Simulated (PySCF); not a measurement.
Gas-phase reaction: 4 AlCH3 + 5 CH4 + C3H4 (allene) → 4 Al(CH3)3

Method: PySCF energies plus ideal-gas RRHO corrections (1 bar). † marks an energy on the PBE0/def2-TZVP geometry and frequencies; other levels use their own. MP2 freezes the core. 6-31G* has spherical d functions here. All species are closed-shell singlets. B3LYP is the form with VWN-RPA correlation. AlCH3: computed as isolated molecules; such fragments, hydroxides, amides, oligomers or adducts are transient or little studied in the gas. MP2 isn't extrapolated to the basis-set limit.

```csv
level,"ΔH°(298 K), kJ"
B3LYP/6-31G*,-656
HF/6-31G*,[?]
HF/def2-TZVP†,-644
M06-2X/def2-TZVP†,-788
MP2/def2-TZVPP†,[?]
PBE/def2-SVP,[?]
PBE0/def2-QZVP†,-802
r2SCAN/def2-TZVP†,[?]
LDA/def2-TZVP†,-904
ωB97X-V/def2-TZVP†,-840
```

Question: What belongs in the gaps?

Answer: 
- HF/6-31G*, ΔH°(298 K), kJ: -623
- MP2/def2-TZVPP†, ΔH°(298 K), kJ: -837
- PBE/def2-SVP, ΔH°(298 K), kJ: -766
- r2SCAN/def2-TZVP†, ΔH°(298 K), kJ: -856
